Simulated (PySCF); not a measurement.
Gas-phase reaction: 2 GeCl₃ + Cl₂ → 2 GeCl₄

Energies from PySCF (xtb for GFN2), thermal terms from the rigid-rotor harmonic-oscillator model, ideal gas at 1 bar. † marks an energy on the PBE0/def2-TZVP geometry and frequencies; other levels use their own. MP2 freezes the core. 6-31G* has spherical d functions here. Open shells (unrestricted): GeCl₃ (multiplicity 2); the rest are closed-shell singlets. GFN2 has no spin-polarisation term. B3LYP is the form with VWN-RPA correlation. Ge: all electrons, no relativistic terms. GeCl₃: computed as isolated molecules; such fragments, hydroxides, amides, oligomers or adducts are transient or little studied in the gas. MP2 isn't extrapolated to the basis-set limit.

```json
[
 {"level": "B3LYP/6-31G*", "ΔH°(298 K), kJ": "…"},
 {"level": "B3LYP/def2-TZVP†", "ΔH°(298 K), kJ": "…"},
 {"level": "BLYP/def2-TZVP†", "ΔH°(298 K), kJ": "…"},
 {"level": "GFN2-xTB", "ΔH°(298 K), kJ": "-352"},
 {"level": "HF/6-31G*", "ΔH°(298 K), kJ": "-479"},
 {"level": "MP2/def2-SVP†", "ΔH°(298 K), kJ": "-584"},
 {"level": "MP2/def2-TZVPP†", "ΔH°(298 K), kJ": "…"},
 {"level": "PBE/def2-SVP", "ΔH°(298 K), kJ": "-480"},
 {"level": "PBE/def2-TZVP†", "ΔH°(298 K), kJ": "-455"},
 {"level": "PBE0/def2-TZVP", "ΔH°(298 K), kJ": "-494"}
]
```

### Question
What belongs in the gaps?

### Answer

- B3LYP/6-31G*, ΔH°(298 K), kJ: -460
- B3LYP/def2-TZVP†, ΔH°(298 K), kJ: -458
- BLYP/def2-TZVP†, ΔH°(298 K), kJ: -416
- MP2/def2-TZVPP†, ΔH°(298 K), kJ: -573
